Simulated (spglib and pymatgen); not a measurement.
An unreduced description of a crystal follows.

```xyz
5
Lattice="-0.6804 -3.4876 -9.6809 2.0895 -5.5911 -5.3584 0.4052 -4.0652 -0.2972" Properties=species:S:1:pos:R:3 pbc="T T T"
Ce     0.3683    -2.6131    -2.3227
Co     0.4065    -6.4830    -5.7924
Si     0.1499    -6.3465    -8.0102
Si    -0.2319    -4.2185    -9.4102
Si     0.3110    -4.5074    -4.7183
```

### Question
Reduce this cell to its standard setting and name the space group.

### Answer
Tetragonal, point group 4mm, Pearson symbol tI10; the primitive cell holds 5 atoms. Sites, in one of the equivalent choices of origin:

Space group I4mm (No. 107); a = 4.0962 Å, b = 4.0962 Å, c = 9.4640 Å, α = 90.00°, β = 90.00°, γ = 90.00°

| atom | site | symmetry | x | y | z |
|---|---|---|---|---|---|
| Ce | 2a | 4mm | 0.0000 | 0.0000 | 0.0001 |
| Co | 2a | 4mm | 0.0000 | 0.0000 | 0.6620 |
| Si | 2a | 4mm | 0.0000 | 0.0000 | 0.4256 |
| Si | 4b | 2mm. | 0.0000 | 0.5000 | 0.2606 |

Structure: Materials Project mp-1070753, relaxed with DFT. (spglib and pymatgen; tolerance 0.01 Å.)
